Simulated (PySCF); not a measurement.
C4H5BO2, SMILES O1C=COB1C=C.

Geometry optimised at ωB97X-D3(BJ)/def2-SVP. The structure was generated by enumeration, and PubChem lists no compound with its InChIKey, so it may never have been made. One conformer was computed; it need not be the lowest.

Level of theory: HF/def2-TZVP in PySCF.

Symmetry labels are those of the subgroup Cs that the program uses (full group Cs).

### Question
List the valence orbital energies around the gap with their symmetry. (An estimate is asked for; the answer gives what the named calculation found.)

### Answer

| orbital | symmetry | energy (eV) |
|---|---|---|
| HOMO−7 | A' | -16.55 |
| HOMO−6 | A' | -15.62 |
| HOMO−5 | A' | -15.10 |
| HOMO−4 | A' | -14.97 |
| HOMO−3 | A" | -14.53 |
| HOMO−2 | A' | -13.31 |
| HOMO−1 | A" | -10.74 |
| HOMO | A" | -9.11 |
| LUMO | A" | 2.79 |
| LUMO+1 | A' | 3.76 |
| LUMO+2 | A' | 4.51 |
| LUMO+3 | A" | 4.59 |
